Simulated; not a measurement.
System: HfSeS (1T monolayer).

The cell holds 3 atoms: 1 Hf, 1 S and 1 Se. Its edges and angles: a = 3.630 Å, b = 3.630 Å, c = 29.200 Å, α = 90.0°, β = 90.0°, γ = 120.0°. Vacuum lies along c.

```xyz
3
Lattice="3.6304 0.0000 0.0000 -1.8152 3.1440 0.0000 0.0000 0.0000 29.2000" Properties=species:S:1:pos:R:3
Hf    0.0000    0.0000   14.7132
S     0.0000    2.0960   16.1120
Se    1.8152    1.0480   13.0880
```

The structure was relaxed with PBEsol-D3(BJ). The runs that relaxed it are not among those shown. Spin-orbit coupling is left out unless a run names it.

Gaps computed with an electronic-structure code without a self-energy: PBEsol 0.55 eV and PBEsol+SOC 0.42 eV.

**Question.** What gap should G0W0 on PBEsol give (6×6×1 mesh, 491 empty bands, screening to 75 eV, PAW set soft_1 files)?

About 1.50 eV: on its mesh the run moves the gap from 0.55 eV by +0.95 eV. Spin-orbit coupling is not in that value; its −0.13 eV at the PBEsol level would bring it to about 1.37 eV. Bands and cutoff are finite, so the gap is not at the basis limit. The miss can reach some tenths of an eV and take either sign; the mesh is an error of its own. The mesh in the plane is coarse for a sheet; gap and any exciton binding can still move on denser ones. The many-body steps are scalar-relativistic: spin-orbit coupling is not in them.

Measured cost of this study's runs, whether or not they are used above (HfSeS, 3 atoms, k-mesh 6×6×1, cutoff 420 eV), all on 4 threads of Arm Neoverse V1, shared host:

| run | level | empty bands | screening cutoff | frequencies | wall time |
| --- | --- | --- | --- | --- | --- |
| SCF and bands | PBEsol | – | – | – | 7 s |
| G0W0 | PBEsol | 491 | 75 eV | contour deformation | 7.5 min |
| SCF and bands | PBEsol, spin-orbit | – | – | – | 24 s |

[Paths, hosts, dates, memory and timing lines, banners, echoed tables and standing remarks are left out of the program output.]

[Logs are printed without paths, hosts, clocks, repeated set-up lines and the standing remarks that a program may print on its own settings, such as how far it seeks lower states.]

[Runs of the session that timed out or met a known fault of the program may be left out.]

[Cells called generated may have been cut or substituted from an entry of the Crystallography Open Database or the Materials Project.]

[Hosts, paths, dates, database ids (printed as entryN), source tags and the programs' standing remarks are cut or masked in the printed files.]
